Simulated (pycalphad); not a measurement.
Computed with pycalphad from the COST 507 light-alloy database (1999), at 1 atm. The data set is of 1999 and partly superseded. Amounts are mole fractions of atoms.

Problem. Give the equilibrium state of Sn-12.21Al (at.%) at 510 K.

Solution. 
```
T = 510.00 K, P = 101325 Pa, N = 1 mol of atoms
G = -26534 J/mol, H = 12688 J/mol, S = 76.91 J/(mol K)  (SER reference)
chemical potentials (J/mol): Sn -28000, Al -15997
phase             fraction      x(Sn)      x(Al)
LIQUID              0.8973     0.9784     0.0216
FCC_A1              0.1027   4.58e-05     1.0000
```

Problem. Give the equilibrium state of Sn-12.21Al (at.%) at 300 K.

Solution. 
```
T = 300.00 K, P = 101325 Pa, N = 1 mol of atoms
G = -14516 J/mol, H = 53 J/mol, S = 48.57 J/(mol K)  (SER reference)
chemical potentials (J/mol): Sn -15355, Al -8490
phase             fraction      x(Sn)      x(Al)
BCT_A5              0.8781     0.9998   0.000191
FCC_A1              0.1219   1.08e-08     1.0000
```

FCC_A1 is fcc; BCT_A5 is bct (Sn).
